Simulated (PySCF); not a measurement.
Gas-phase reaction: 2 InHCl₂ + H₂O₂ ⇌ 2 InH₂Cl + O₂ + Cl₂

Method: PySCF energies plus ideal-gas RRHO corrections (1 bar). † marks an energy on the PBE0/def2-TZVP geometry and frequencies. Open shells (unrestricted): O₂ (multiplicity 3); the rest are closed-shell singlets. B3LYP is the form with VWN-RPA correlation. In: scalar-relativistic def2 core potential, no spin-orbit coupling. InHCl₂, InH₂Cl: computed as isolated molecules; such fragments, hydroxides, amides, oligomers or adducts are transient or little studied in the gas.

BLYP/def2-TZVP† gives ΔH°(298 K) = 444 kJ.

Problem. What do PBE0/def2-QZVP†, B3LYP/def2-TZVP†, ωB97X-V/def2-TZVP† give?

Solution. PBE0/def2-QZVP†: 485 kJ; B3LYP/def2-TZVP†: 465 kJ; ωB97X-V/def2-TZVP†: 482 kJ. For scale, ΔH°(298 K) is 444 kJ at this level, 495 kJ at ωB97M-V/def2-TZVP†, and runs from 438 to 738 kJ over the 18 levels computed.
